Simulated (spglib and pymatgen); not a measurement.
## ZrIr in Cmcm

Space group Cmcm (No. 63); a = 3.4586 Å, b = 19.6680 Å, c = 4.3106 Å, α = 90.00°, β = 90.00°, γ = 90.00°

```csv
atom,site,symmetry,x,y,z
Zr,4c,m2m,0.0000,0.6950,0.2500
Zr,4c,m2m,0.0000,0.4389,0.2500
Ir,4c,m2m,0.0000,0.0564,0.2500
Ir,4c,m2m,0.0000,0.1675,0.7500
```

Problem. Decompose the zone-centre vibrations into irreducible representations and say which are IR or Raman active.

Solution. Point group mmm, 8 atoms in the primitive cell, 24 modes. Γ = 4Ag + 4B1g + 4B3g + 4B1u + 4B2u + 4B3u. Acoustic: B1u + B2u + B3u. IR active: 3B1u + 3B2u + 3B3u. Raman active: 4Ag + 4B1g + 4B3g. Silent: none. (Labels as in phonopy's character tables, standard setting.)

Structure: Materials Project mp-568992, relaxed with DFT. Worked out with spglib and pymatgen to 0.01 Å.
